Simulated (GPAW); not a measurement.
# Mg/Ag(111) in an electric field, part 2 of 2

Wanted: the out-of-plane polarisability of Mg/Ag(111).

GPAW 26.7.0; GPAW, PAW setups; slab in vacuum, relaxation (the session's first sound run).

So far, dipole along the normal (e·Å): step 2 (relaxing the atoms) 0.0194; step 3 (the slab's potential) 0.0194; step 4 (In a field) -0.0865; step 5 (field on) -0.0336.

## 6. In a field

run.py reads:

```python
import json
import numpy as np
from ase import Atoms
from gpaw import GPAW, PW
from gpaw.external import ConstantElectricField

slab = Atoms(
    ['Ag', 'Ag', 'Ag', 'Ag', 'Mg'],
    positions=[
        [0.00000, 0.00000, 8.00000],
        [1.44603, 0.83487, 10.36136],
        [2.89207, 1.66974, 12.76104],
        [0.00000, 0.00000, 15.18773],
        [1.44603, 0.83487, 17.64331]],
    cell=[[2.89207, 0.0, 0.0], [1.44603, 2.5046, 0.0], [0.0, 0.0, 25.58008]],
    pbc=[True, True, False])

slab.calc = GPAW(mode=PW(400), xc='PBE', kpts={'size': (12, 12, 1), 'gamma': True},
                 occupations={'name': 'fermi-dirac', 'width': 0.1}, nbands='200%',
                 convergence={'density': 1e-05}, maxiter=200,
                 poissonsolver={'dipolelayer': 'xy'},
                 external=ConstantElectricField(-0.05, [0, 0, 1]),
                 symmetry={'tolerance': 1e-3}, txt='slab.txt')
result = {}
energy = slab.get_potential_energy()
fermi = slab.calc.get_fermi_level()
v = slab.calc.get_electrostatic_potential().mean((0, 1)) - fermi
n = slab.calc.get_pseudo_density().mean((0, 1))
L = slab.cell[2, 2]
z = np.arange(len(v)) * L / len(v)
low, high = slab.positions[:, 2].min(), slab.positions[:, 2].max()
below, above = np.interp([low - 5.8, high + 5.8], z, v)
slopes = [np.interp(x, z, np.gradient(v, z)) for x in (low - 5.8, high + 5.8)]
eps = np.array([[slab.calc.get_eigenvalues(k, s) for k in range(len(slab.calc.get_ibz_k_points()))]
                for s in range(slab.calc.get_number_of_spins())]) - fermi
top, bottom = eps[eps < 0].max(), eps[eps > 0].min()
dipole = slab.get_dipole_moment()[2]
print(f'energy {energy:.4f} eV, Fermi level {fermi:.4f} eV, dipole {dipole:.5f} e A')
print(f'potential 5.8 A off the faces, from the Fermi level: lower {below:.4f} eV, upper {above:.4f} eV')
print(f'slope of the potential there: lower {slopes[0]:.5f}, upper {slopes[1]:.5f} eV/A')
print(f'nearest levels on the mesh: {top:.4f} and {bottom:.4f} eV')
print('magnetic moment', round(slab.get_magnetic_moment(), 3))
result.update(energy=energy, fermi=fermi, dipole=dipole, below=below, above=above, slopes=slopes, edges=[top, bottom],
              z=z.tolist(), v=v.tolist(), n=n.tolist(), positions=slab.positions.tolist(),
              forces=slab.get_forces(apply_constraint=False).tolist(), moments=slab.get_magnetic_moments().tolist())
json.dump(result, open('result.json', 'w'))
```

Launch:

```console
$ OMP_NUM_THREADS=1 OPENBLAS_NUM_THREADS=1 python run.py
```

Log:

```text
energy -12.2310 eV, Fermi level 1.3864 eV, dipole -0.00716 e A
potential 5.8 A off the faces, from the Fermi level: lower 4.0832 eV, upper 4.2621 eV
slope of the potential there: lower -0.00012, upper 0.00023 eV/A
nearest levels on the mesh: -0.0228 and 0.0282 eV
magnetic moment 0.0
```

Run time: 5.8 min. Hardware: 1 thread of INTEL XEON PLATINUM 8581C at 2.10GHz (Emerald Rapids), shared host; peak memory 0.59 GiB.

Electrostatic potential energy of an electron (without an applied field's), less the Fermi level, planar mean against z:

z (Å), electrostatic potential energy of an electron (without an applied field's), less the Fermi level, planar mean (eV) and a bar from the least value:
```
      0.0        4.2 ##############################
      0.5        4.1 ##############################
      1.0        4.1 ##############################
      1.5        4.1 ##############################
      2.0        4.1 ##############################
      2.5        4.1 ##############################
      3.0        4.1 ##############################
      3.5        4.1 ##############################
      4.0        4.1 ##############################
      4.5        4.1 ##############################
      5.0        4.1 ##############################
      5.5        4.0 ##############################
      6.0        3.8 #############################
      6.5        3.1 #############################
      7.0        0.5 ##########################
      7.5       -9.3 ##############
      8.0      -20.9 
      8.5       -9.2 ##############
      9.0       -0.1 #########################
      9.5       -1.4 #######################
     10.0      -13.7 #########
     10.5      -19.5 ##
     11.0       -5.3 ###################
     11.5        0.8 ##########################
     12.0       -2.7 ######################
     12.5      -16.5 #####
     13.0      -17.2 ####
     13.5       -3.0 #####################
     14.0        1.0 ##########################
     14.5       -4.1 ####################
     15.0      -18.5 ###
     15.5      -15.1 #######
     16.0       -1.9 #######################
     16.5        0.6 ##########################
     17.0       -3.6 #####################
     17.5      -11.6 ###########
     18.0       -8.3 ###############
     18.5       -1.1 ########################
     19.0        2.3 ############################
     19.5        3.6 #############################
     20.0        4.0 ##############################
     20.5        4.2 ##############################
     21.0        4.2 ##############################
     21.5        4.3 ##############################
     22.0        4.3 ##############################
     22.5        4.3 ##############################
     23.0        4.3 ##############################
     23.5        4.3 ##############################
     24.0        4.3 ##############################
     24.5        4.3 ##############################
     25.0        4.3 ##############################
```

## 7. In a field

run.py, as its differences from that of step 6:

```diff
@@ -21,3 +21,3 @@
                  poissonsolver={'dipolelayer': 'xy'},
-                 external=ConstantElectricField(-0.05, [0, 0, 1]),
+                 external=ConstantElectricField(0.05, [0, 0, 1]),
                  symmetry={'tolerance': 1e-3}, txt='slab.txt')
```

Log:

```text
energy -12.2328 eV, Fermi level 1.3935 eV, dipole 0.04568 e A
potential 5.8 A off the faces, from the Fermi level: lower 4.7284 eV, upper 3.5873 eV
slope of the potential there: lower -0.00015, upper 0.00022 eV/A
nearest levels on the mesh: -0.0216 and 0.0294 eV
magnetic moment 0.0
```

Elapsed: 5.4 min, on 1 thread; peak memory 0.58 GiB.

Electrostatic potential energy of an electron (without an applied field's), less the Fermi level, planar mean against z:

| z (Å) | electrostatic potential energy of an electron (without an applied field's), less the Fermi level, planar mean (eV) |
| --- | --- |
| 0.0 | 4.16 |
| 0.5 | 4.73 |
| 1.0 | 4.73 |
| 1.5 | 4.73 |
| 2.0 | 4.73 |
| 2.5 | 4.73 |
| 3.0 | 4.73 |
| 3.5 | 4.73 |
| 4.0 | 4.73 |
| 4.5 | 4.72 |
| 5.0 | 4.70 |
| 5.5 | 4.65 |
| 6.0 | 4.45 |
| 6.5 | 3.76 |
| 7.0 | 1.12 |
| 7.5 | -8.75 |
| 8.0 | -20.5 |
| 8.5 | -8.80 |
| 9.0 | 0.315 |
| 9.5 | -1.08 |
| 10.0 | -13.4 |
| 10.5 | -19.3 |
| 11.0 | -5.15 |
| 11.5 | 0.953 |
| 12.0 | -2.62 |
| 12.5 | -16.5 |
| 13.0 | -17.2 |
| 13.5 | -3.10 |
| 14.0 | 0.897 |
| 14.5 | -4.28 |
| 15.0 | -18.7 |
| 15.5 | -15.3 |
| 16.0 | -2.25 |
| 16.5 | 0.186 |
| 17.0 | -3.99 |
| 17.5 | -12.1 |
| 18.0 | -8.85 |
| 18.5 | -1.63 |
| 19.0 | 1.68 |
| 19.5 | 2.96 |
| 20.0 | 3.39 |
| 20.5 | 3.53 |
| 21.0 | 3.57 |
| 21.5 | 3.58 |
| 22.0 | 3.59 |
| 22.5 | 3.59 |
| 23.0 | 3.59 |
| 23.5 | 3.59 |
| 24.0 | 3.59 |
| 24.5 | 3.59 |
| 25.0 | 3.59 |

## 8. Field on

run.py, as its differences from that of step 7:

```diff
@@ -21,3 +21,3 @@
                  poissonsolver={'dipolelayer': 'xy'},
-                 external=ConstantElectricField(0.05, [0, 0, 1]),
+                 external=ConstantElectricField(0.1, [0, 0, 1]),
                  symmetry={'tolerance': 1e-3}, txt='slab.txt')
```

Log:

```text
energy -12.2357 eV, Fermi level 1.3962 eV, dipole 0.07216 e A
potential 5.8 A off the faces, from the Fermi level: lower 5.0533 eV, upper 3.2508 eV
slope of the potential there: lower -0.00018, upper 0.00022 eV/A
nearest levels on the mesh: -0.0214 and 0.0297 eV
magnetic moment 0.0
```

Elapsed: 5.3 min, on 1 thread; peak memory 0.58 GiB.

Table of electrostatic potential energy of an electron (without an applied field's), less the Fermi level, planar mean by z:

| z (Å) | electrostatic potential energy of an electron (without an applied field's), less the Fermi level, planar mean (eV) |
| --- | --- |
| 0.0 | 4.15 |
| 0.5 | 5.05 |
| 1.0 | 5.05 |
| 1.5 | 5.05 |
| 2.0 | 5.05 |
| 2.5 | 5.05 |
| 3.0 | 5.05 |
| 3.5 | 5.05 |
| 4.0 | 5.05 |
| 4.5 | 5.05 |
| 5.0 | 5.03 |
| 5.5 | 4.97 |
| 6.0 | 4.77 |
| 6.5 | 4.06 |
| 7.0 | 1.41 |
| 7.5 | -8.48 |
| 8.0 | -20.2 |
| 8.5 | -8.58 |
| 9.0 | 0.506 |
| 9.5 | -0.915 |
| 10.0 | -13.3 |
| 10.5 | -19.1 |
| 11.0 | -5.06 |
| 11.5 | 1.02 |
| 12.0 | -2.58 |
| 12.5 | -16.5 |
| 13.0 | -17.2 |
| 13.5 | -3.14 |
| 14.0 | 0.837 |
| 14.5 | -4.37 |
| 15.0 | -18.8 |
| 15.5 | -15.5 |
| 16.0 | -2.41 |
| 16.5 | -2.6e-4 |
| 17.0 | -4.20 |
| 17.5 | -12.3 |
| 18.0 | -9.11 |
| 18.5 | -1.92 |
| 19.0 | 1.37 |
| 19.5 | 2.63 |
| 20.0 | 3.06 |
| 20.5 | 3.19 |
| 21.0 | 3.23 |
| 21.5 | 3.25 |
| 22.0 | 3.25 |
| 22.5 | 3.25 |
| 23.0 | 3.25 |
| 23.5 | 3.25 |
| 24.0 | 3.25 |
| 24.5 | 3.25 |
| 25.0 | 3.25 |

The dipole is now 0.0722 e Å, against 0.019 in the run without a field.

## 9. In a field

run.py, as its differences from that of step 8:

```diff
@@ -21,3 +21,3 @@
                  poissonsolver={'dipolelayer': 'xy'},
-                 external=ConstantElectricField(0.1, [0, 0, 1]),
+                 external=ConstantElectricField(0.2, [0, 0, 1]),
                  symmetry={'tolerance': 1e-3}, txt='slab.txt')
```

Log:

```text
energy -12.2455 eV, Fermi level 1.4011 eV, dipole 0.12500 e A
potential 5.8 A off the faces, from the Fermi level: lower 5.7034 eV, upper 2.5808 eV
slope of the potential there: lower -0.00023, upper 0.00022 eV/A
nearest levels on the mesh: -0.0202 and 0.0310 eV
magnetic moment 0.0
```

Wall time 5.4 min (1 thread); peak memory 0.59 GiB.

The electrostatic potential energy of an electron (without an applied field's), less the Fermi level, planar mean oscillates, so the rows of the table below give means over windows of 2.45 Å about each position, cut where the curve ends. Its maxima inside the range that stand out by 2 % of the span (Å: eV): 1.6: 5.70, 9.2: 1.44, 11.5: 1.18, 14.0: 0.778, 16.4: -0.198. Its minima: 8.0: -19.8, 10.3: -20.3, 12.8: -20.7, 15.2: -21.3, 17.7: -13.7.

The electrostatic potential energy of an electron (without an applied field's), less the Fermi level, planar mean by z; means over each step:

| z (Å) | electrostatic potential energy of an electron (without an applied field's), less the Fermi level, planar mean (eV) |
| --- | --- |
| 1.23 | 5.58 |
| 3.68 | 5.70 |
| 6.12 | 4.23 |
| 8.58 | -7.28 |
| 11.03 | -7.69 |
| 13.47 | -8.09 |
| 15.93 | -8.52 |
| 18.38 | -4.89 |
| 20.83 | 2.50 |
| 23.28 | 2.58 |

The dipole is now 0.125 e Å, against 0.019 in the run without a field.

## 10. In a field

run.py, as its differences from that of step 9:

```diff
@@ -21,3 +21,3 @@
                  poissonsolver={'dipolelayer': 'xy'},
-                 external=ConstantElectricField(0.2, [0, 0, 1]),
+                 external=ConstantElectricField(0.3, [0, 0, 1]),
                  symmetry={'tolerance': 1e-3}, txt='slab.txt')
```

Log:

```text
energy -12.2606 eV, Fermi level 1.4043 eV, dipole 0.17790 e A
potential 5.8 A off the faces, from the Fermi level: lower 6.3574 eV, upper 1.9136 eV
slope of the potential there: lower -0.00029, upper 0.00023 eV/A
nearest levels on the mesh: -0.0190 and 0.0323 eV
magnetic moment 0.0
```

Elapsed: 5.5 min, on 1 thread; peak memory 0.58 GiB.

The dipole is now 0.178 e Å, against 0.019 in the run without a field.

## 11. The series

The members are put on one axis.

This step: induced dipole against applied field (GPAW 26.7.0).

The dipole along the normal by field:

| field (V/Å) | dipole along the normal (e·Å) |
| --- | --- |
| -0.200 | -0.0865 |
| -0.100 | -0.0336 |
| -0.050 | -0.00716 |
| 0.000 | 0.0194 |
| 0.050 | 0.0457 |
| 0.100 | 0.0722 |
| 0.200 | 0.125 |
| 0.300 | 0.178 |

## 12. Outcome

- work function, upper and lower face: 3.924 and 4.406 eV
- dipole along the normal: 0.0194 e Å
- induced dipole per field: 0.529 e Å per V/Å
- out-of-plane polarisability per area, α/(ε0 A): 13.2 Å

The field induces 0.529 e Å per V/Å, a polarisable thickness α/(ε0 A) of 13.2 Å beside 9.64 Å between the outermost nuclei. A perfect conductor would give the distance between its two image planes; a dielectric of thickness t gives t(1 - 1/ε). The two faces differ by 0.48 eV, the step that the slab's dipole makes (e p/(ε0 A) gives 0.48 eV), so the dipole layer is needed. The induced dipole is linear in the field over this range. The cell of 7.24 Å² holds one Mg, started on one chosen site; other sites and coverages weren't tried. The in-plane lattice was kept as typed, which isn't the functional's own and leaves some strain; spin-orbit coupling and temperature are left out.

[Logs are printed without paths, hosts, clocks, repeated set-up lines and the standing remarks that a program may print on its own settings, such as how far it seeks lower states.]

[Hosts, paths, dates, database ids (printed as entryN), source tags and the programs' standing remarks are cut or masked in the printed files.]
